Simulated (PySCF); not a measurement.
Gas-phase reaction: B3N3Cl3H3 + 6 H2 ⇌ 3 H2BNH2 + 3 HCl

Method: PySCF energies plus ideal-gas RRHO corrections (1 bar). † marks an energy on the PBE0/def2-TZVP geometry and frequencies; other levels use their own. MP2 and CCSD(T) freeze the core. 6-31G* has spherical d functions here. All species are closed-shell singlets. B3LYP is the form with VWN-RPA correlation. H2BNH2: computed as isolated molecules; such fragments, hydroxides, amides, oligomers or adducts are transient or little studied in the gas. MP2 isn't extrapolated to the basis-set limit. CCSD(T) isn't extrapolated to the basis-set limit.

```
level               ΔH°(298 K), kJ
------------------  --------------
B3LYP/6-31G*                     …
BLYP/def2-TZVP†                425
CCSD(T)/def2-SVP†                …
HF/6-31G*                        …
MP2/def2-SVP†                  525
PBE/def2-TZVP†                   …
PBE0/def2-TZVP                 450
r2SCAN/def2-TZVP†              498
LDA/def2-TZVP†                 497
ωB97M-V/def2-TZVP†             474
```

Task: What belongs in the gaps?

Result: 
- B3LYP/6-31G*, ΔH°(298 K), kJ: 499
- CCSD(T)/def2-SVP†, ΔH°(298 K), kJ: 483
- HF/6-31G*, ΔH°(298 K), kJ: 440
- PBE/def2-TZVP†, ΔH°(298 K), kJ: 456
